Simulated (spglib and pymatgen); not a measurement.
K2ZrTe3 in P2₁/c

Space group P2₁/c (No. 14); a = 9.229 Å, b = 14.271 Å, c = 7.047 Å, α = 90.00°, β = 106.03°, γ = 90.00°

```csv
atom,site,symmetry,x,y,z
K,4e,1,0.3437,0.4623,0.1638
K,4e,1,0.1026,0.1370,0.0598
Zr,4e,1,0.7067,0.2496,0.1925
Te,4e,1,0.2752,0.9151,0.0729
Te,4e,1,0.4651,0.1871,0.3347
Te,4e,1,0.0776,0.6510,0.0011
```

Question: Decompose the zone-centre vibrations into irreducible representations and say which are IR or Raman active.

Answer: Point group 2/m, 24 atoms in the primitive cell, 72 modes. Γ = 18Ag + 18Bg + 18Au + 18Bu. Acoustic: Au + 2Bu. IR active: 17Au + 16Bu. Raman active: 18Ag + 18Bg. Silent: none. (Labels as in phonopy's character tables, standard setting.)

Structure: Materials Project mp-29602, relaxed with DFT. Worked out with spglib and pymatgen to 0.01 Å.
